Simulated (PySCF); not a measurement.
C4H4BrF, SMILES C(F)=C=C(C)Br.

The structure is a stationary point at r2SCAN-D4/def2-SVP. The structure was generated by enumeration, and PubChem lists no compound with its InChIKey, so it may never have been made.

All values below come from TDDFT-PBE/def2-SVPD run with PySCF 2.14.0.

Vertical excitations. Isolated molecule, no solvent.

Q: List the lowest excited states. (Estimate from the structure and the level; the computed values follow.)

A: 
```csv
state,energy (eV),λ (nm),f,main pairs
S1,4.52,274,0.000,HOMO→LUMO 99 %
S2,4.83,257,0.000,HOMO−1→LUMO+1 96 %
S3,4.98,249,0.007,"HOMO−1→LUMO 55 %, HOMO→LUMO+1 29 %"
S4,5.28,235,0.010,"HOMO−2→LUMO 77 %, HOMO→LUMO+1 19 %"
S5,5.40,230,0.000,HOMO−2→LUMO+1 99 %
S6,5.76,215,0.363,"HOMO→LUMO+1 32 %, HOMO−1→LUMO 29 %, HOMO−3→LUMO+1 15 %, HOMO−2→LUMO 11 %"
S7,6.12,202,0.000,HOMO−3→LUMO 97 %
S8,6.41,193,0.009,HOMO→LUMO+2 96 %
S9,6.51,190,0.010,HOMO−1→LUMO+2 89 %
S10,6.63,187,0.001,HOMO→LUMO+3 95 %
T1,3.86,321,0,HOMO−1→LUMO 86 %
T2,4.02,308,0,HOMO→LUMO+1 85 %
T3,4.12,301,0,HOMO→LUMO 98 %
T4,4.51,275,0,HOMO−1→LUMO+1 98 %
```
Triplets are in the Tamm–Dancoff approximation, which puts them higher than full response would, so one can lie above its singlet here.
